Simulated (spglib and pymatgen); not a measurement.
Simulated powder pattern, Cu Kα, λ = 1.54184 Å (kinematic, ideal powder, no thermal factors, no anomalous dispersion; the 14 strongest lines at most, above 1 %, up to 2θ = 90°):

```
2θ (°)  I/Imax (%)
------  ----------
36.46          4.2
39.83          100
55.09          3.7
57.59           15
72.30           28
77.04          3.7
85.87          8.6
```

**Question.** To which candidate does the pattern belong?
A) ZnPd3, Pm-3m (No. 221), a = b = c = 3.8769 Å, α = β = γ = 90.00°
B) Te3Pd13, Fd-3m, origin choice 1 (No. 227), a = b = c = 12.8043 Å, α = β = γ = 90.00°
C) Cu3Te2, P4mm (No. 99), a = b = 4.0487 Å, c = 5.9633 Å, α = β = γ = 90.00°
D) Te2Mo, P-3m1 (No. 164), a = b = 3.5604 Å, c = 24.8113 Å, α = β = 90.00°, γ = 120.00°

**Answer.** B, Te3Pd13, Fd-3m, origin choice 1 (No. 227), a = b = c = 12.8043 Å, α = β = γ = 90.00°

Other candidates: ZnPd3, DFT-relaxed, Materials Project mp-1187913; Te2Mo, DFT-relaxed, Materials Project mp-1023938; Cu3Te2, DFT-relaxed, Materials Project mp-1225676.

Structure: Materials Project mp-638586, relaxed with DFT. (spglib and pymatgen; tolerance 0.01 Å.)
